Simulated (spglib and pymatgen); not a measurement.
Total pair distribution g(r) of the ideal crystal, all pairs weighted alike, broadened by a Gaussian of σ = 0.08 Å:

```json
[
 {"r (Å)": "2.0", "g(r)": "0.00"},
 {"r (Å)": "2.1", "g(r)": "0.02"},
 {"r (Å)": "2.2", "g(r)": "0.33"},
 {"r (Å)": "2.3", "g(r)": "1.78"},
 {"r (Å)": "2.4", "g(r)": "3.31"},
 {"r (Å)": "2.5", "g(r)": "2.99"},
 {"r (Å)": "2.6", "g(r)": "1.75"},
 {"r (Å)": "2.7", "g(r)": "1.42"},
 {"r (Å)": "2.8", "g(r)": "1.19"},
 {"r (Å)": "2.9", "g(r)": "1.03"},
 {"r (Å)": "3.0", "g(r)": "1.68"},
 {"r (Å)": "3.1", "g(r)": "1.39"},
 {"r (Å)": "3.2", "g(r)": "0.65"},
 {"r (Å)": "3.3", "g(r)": "0.51"},
 {"r (Å)": "3.4", "g(r)": "0.54"},
 {"r (Å)": "3.5", "g(r)": "0.59"},
 {"r (Å)": "3.6", "g(r)": "0.63"},
 {"r (Å)": "3.7", "g(r)": "0.45"},
 {"r (Å)": "3.8", "g(r)": "0.80"},
 {"r (Å)": "3.9", "g(r)": "1.24"},
 {"r (Å)": "4.0", "g(r)": "0.97"},
 {"r (Å)": "4.1", "g(r)": "0.63"},
 {"r (Å)": "4.2", "g(r)": "0.75"},
 {"r (Å)": "4.3", "g(r)": "1.07"},
 {"r (Å)": "4.4", "g(r)": "1.39"},
 {"r (Å)": "4.5", "g(r)": "1.25"},
 {"r (Å)": "4.6", "g(r)": "1.37"},
 {"r (Å)": "4.7", "g(r)": "1.01"},
 {"r (Å)": "4.8", "g(r)": "0.56"},
 {"r (Å)": "4.9", "g(r)": "0.58"},
 {"r (Å)": "5.0", "g(r)": "0.94"},
 {"r (Å)": "5.1", "g(r)": "1.38"},
 {"r (Å)": "5.2", "g(r)": "1.34"},
 {"r (Å)": "5.3", "g(r)": "1.21"},
 {"r (Å)": "5.4", "g(r)": "1.38"},
 {"r (Å)": "5.5", "g(r)": "1.44"},
 {"r (Å)": "5.6", "g(r)": "1.11"},
 {"r (Å)": "5.7", "g(r)": "0.58"},
 {"r (Å)": "5.8", "g(r)": "0.53"},
 {"r (Å)": "5.9", "g(r)": "0.99"},
 {"r (Å)": "6.0", "g(r)": "1.01"}
]
```

**Question.** To which candidate does the pair distribution belong?
(A) Si3Ru2, Pbcn (No. 60), a = 11.0910 Å, b = 8.9513 Å, c = 5.5427 Å, α = β = γ = 90.00°
(B) FeSi2, Cmce (No. 64), a = 9.8143 Å, b = 7.6976 Å, c = 7.7500 Å, α = β = γ = 90.00°
(C) ErSi2, P6/mmm (No. 191), a = b = 4.0701 Å, c = 3.8615 Å, α = β = 90.00°, γ = 120.00°
(D) Sn7Ru3, Im-3m (No. 229), a = b = c = 9.4058 Å, α = β = γ = 90.00°

**Answer.** A, Si3Ru2, Pbcn (No. 60), a = 11.0910 Å, b = 8.9513 Å, c = 5.5427 Å, α = β = γ = 90.00°

Other candidates: ErSi2, DFT-relaxed, Materials Project mp-2145; FeSi2, DFT-relaxed, Materials Project mp-1714; Sn7Ru3, DFT-relaxed, Materials Project mp-22344.

Coordinates from mp-22192 of the Materials Project (computed, not measured). By spglib and pymatgen, symprec 0.01 Å.
